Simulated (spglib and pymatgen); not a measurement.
An unreduced description of a crystal follows.

```yaml
crystal:
  lattice:
    - [2.62974, -5.44633, -2.35484]
    - [-0.72821, 1.16170, 2.84188]
    - [-5.76137, -1.17105, -2.74928]
  atoms:
    - { symbol: Al, position: [0.79402, 0.96178, 0.06111] }
    - { symbol: Al, position: [0.31003, 0.31646, 0.22244] }
    - { symbol: Al, position: [0.81003, 0.31646, 0.72244] }
    - { symbol: Al, position: [0.29402, 0.96178, 0.56111] }
    - { symbol: Os, position: [0.30202, 0.63912, 0.89177] }
    - { symbol: Os, position: [0.80202, 0.63912, 0.39177] }
```

Question: Reduce this cell to its standard setting and name the space group.

Answer: Tetragonal, point group 4/mmm, Pearson symbol tI6; the primitive cell holds 3 atoms. Sites, in one of the equivalent choices of origin:

Space group I4/mmm (No. 139); a = b = 3.155 Å, c = 8.303 Å, α = β = γ = 90.00°

```tsv
atom	site	symmetry	x	y	z
Al	4e	4mm	0.0000	0.0000	0.3387
Os	2a	4/mmm	0.0000	0.0000	0.0000
```

Coordinates from mp-7188 of the Materials Project (computed, not measured). By spglib and pymatgen, symprec 0.01 Å.
